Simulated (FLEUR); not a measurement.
Worked example: self-consistent single point of LiCl (Fm-3m, 2 atoms in the cell) in FLEUR.

Computed with PBEsol, all-electron FLAPW (FLEUR), scalar-relativistic valence.

```
CELL_PARAMETERS angstrom
      0.00000     2.57000     2.57000
      2.57000     0.00000     2.57000
      2.57000     2.57000     0.00000
ATOMIC_POSITIONS crystal
  Li 0.00000 0.00000 0.00000
  Cl 0.50000 0.50000 0.50000
```

Reference input (self-consistent single point, DFT, PBE, all-electron FLAPW (FLEUR), scalar-relativistic valence): Kmax = 4.1 1/bohr; GmaxXC = 16.4 1/bohr; xcFunctional = pbe; jspins = 1; l_soc = F; mode = hist; fermiSmearingEnergy = 0.00036749 Htr; mesh (inpgen div1-3) = 8 8 8; inpgen gamma flag = true; Gmax = 16.4 1/bohr; numbands = 0; maxIterBroyd = 15. This run's input differs from it in these lines:

```diff
@@ -14,2 +14,3 @@
 &comp jspins=1 /
+&exco xctyp='PBEs' /
 &kpt div1=8 div2=8 div3=8 gamma=t /
@@ -26,3 +27,3 @@
       <coreElectrons ctail="T" frcor="F" kcrel="0" coretail_lmax="0"/>
-      <xcFunctional name="pbe" relativisticCorrections="F"/>
+      <xcFunctional name="PBEs" relativisticCorrections="F"/>
       <magnetism jspins="1"/>
```

Output, abridged:

```
 Iteration:     1   Distance:       3.58758555 me/bohr^3
 Iteration:     2   Distance:       3.26179504 me/bohr^3
 Iteration:     3   Distance:       1.36146153 me/bohr^3
 Iteration:     4   Distance:       0.35469289 me/bohr^3
 Iteration:     5   Distance:       0.26136065 me/bohr^3
   [... 4 lines left out ...]
 Iteration:    10   Distance:       0.00053298 me/bohr^3
 Iteration:    11   Distance:       0.00023458 me/bohr^3
 Iteration:    12   Distance:       0.00001540 me/bohr^3
 Iteration:    13   Distance:       0.00000046 me/bohr^3
 Run finished successfully
 Stop message:
   Structural relaxation: Done

[file out, last iteration]
             iter=     14
[...]
          total density-effective poten   -7.3379329968E+02
          total charge density-energy d   -2.9336302972E+01
 Updated energy parameters for spin:           1
[...]
 fermi energy and band-weighting factors:

[...]
FERMIE:
          first approx. to ef    (T=0)  :   0.025659 htr   (energy of the highest occ. eigenvalue)
          number of occ. states  (T=0)  :        116
          first approx. to seigv (T=0)  :  -1.019325 htr
          sum of weights of occ. states :   4.000000
          sum of semicore charge        :   0.000000 e
FERHIS:  Fermi-Energy by histogram:
          bandgap                     :   0.230200 htr
   [... lines left out ...]
          charge neutrality (T=0)     :   0.000000    (zero if the highest occ. eigenvalue is "entirely" occupied)
 Direct bandgap for spin            1 :   0.23020012528051526       Htr
 ---->    free energy=                      -468.4092892050 htr
   [... lines left out ...]
      extrapolation for T->0
 ---->    total electron energy=            -468.4092892050 htr
 ***** TOTAL FORCES ON ATOMS *****
 TOTAL FORCE FOR ATOM TYPE=  1  X=  0.000   Y=  0.000   Z=  0.000
                       FX_TOT= 0.000000 FY_TOT= 0.000000 FZ_TOT= 0.000000
 TOTAL FORCE FOR ATOM TYPE=  2  X=  4.857   Y=  4.857   Z=  4.857
                       FX_TOT= 0.000000 FY_TOT= 0.000000 FZ_TOT= 0.000000
 Structural relaxation: Done
```

The run converged in 13 iterations. FLEUR gives forces in its relaxation mode, with a further iteration, so its stop message speaks of a relaxation. Against the reference run the gap on the mesh goes from 6.470 to 6.264 eV.

The starting cell has typed, rounded lattice constants, without a prior relaxation at this level. Values depend on the basis (sphere radii, cutoffs, local orbitals), which need not be converged.
